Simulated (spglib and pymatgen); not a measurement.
## Rb2InAgF6 in Fm-3m

Space group Fm-3m (No. 225); a = b = c = 9.107 Å, α = β = γ = 90.00°

| atom | site | symmetry | x | y | z |
|---|---|---|---|---|---|
| Rb | 8c | -43m | 0.2500 | 0.2500 | 0.2500 |
| In | 4a | m-3m | 0.0000 | 0.0000 | 0.0000 |
| Ag | 4b | m-3m | 0.5000 | 0.5000 | 0.5000 |
| F | 24e | 4m.m | 0.0000 | 0.0000 | 0.2316 |

Problem. Expand the sites to the full conventional cell.

Solution. 40 atoms, in fractional coordinates:

| atom | x | y | z |
|---|---|---|---|
| Rb | 0.2500 | 0.2500 | 0.2500 |
| Rb | 0.2500 | 0.2500 | 0.7500 |
| Rb | 0.2500 | 0.7500 | 0.2500 |
| Rb | 0.2500 | 0.7500 | 0.7500 |
| Rb | 0.7500 | 0.2500 | 0.2500 |
| Rb | 0.7500 | 0.2500 | 0.7500 |
| Rb | 0.7500 | 0.7500 | 0.2500 |
| Rb | 0.7500 | 0.7500 | 0.7500 |
| In | 0.0000 | 0.0000 | 0.0000 |
| In | 0.0000 | 0.5000 | 0.5000 |
| In | 0.5000 | 0.0000 | 0.5000 |
| In | 0.5000 | 0.5000 | 0.0000 |
| Ag | 0.0000 | 0.0000 | 0.5000 |
| Ag | 0.0000 | 0.5000 | 0.0000 |
| Ag | 0.5000 | 0.0000 | 0.0000 |
| Ag | 0.5000 | 0.5000 | 0.5000 |
| F | 0.0000 | 0.0000 | 0.2316 |
| F | 0.0000 | 0.0000 | 0.7684 |
| F | 0.0000 | 0.2316 | 0.0000 |
| F | 0.0000 | 0.2684 | 0.5000 |
| F | 0.0000 | 0.5000 | 0.2684 |
| F | 0.0000 | 0.5000 | 0.7316 |
| F | 0.0000 | 0.7316 | 0.5000 |
| F | 0.0000 | 0.7684 | 0.0000 |
| F | 0.2316 | 0.0000 | 0.0000 |
| F | 0.2316 | 0.5000 | 0.5000 |
| F | 0.2684 | 0.0000 | 0.5000 |
| F | 0.2684 | 0.5000 | 0.0000 |
| F | 0.5000 | 0.0000 | 0.2684 |
| F | 0.5000 | 0.0000 | 0.7316 |
| F | 0.5000 | 0.2316 | 0.5000 |
| F | 0.5000 | 0.2684 | 0.0000 |
| F | 0.5000 | 0.5000 | 0.2316 |
| F | 0.5000 | 0.5000 | 0.7684 |
| F | 0.5000 | 0.7316 | 0.0000 |
| F | 0.5000 | 0.7684 | 0.5000 |
| F | 0.7316 | 0.0000 | 0.5000 |
| F | 0.7316 | 0.5000 | 0.0000 |
| F | 0.7684 | 0.0000 | 0.0000 |
| F | 0.7684 | 0.5000 | 0.5000 |

Coordinates from mp-1110608 of the Materials Project (computed, not measured). (spglib and pymatgen; tolerance 0.01 Å.)
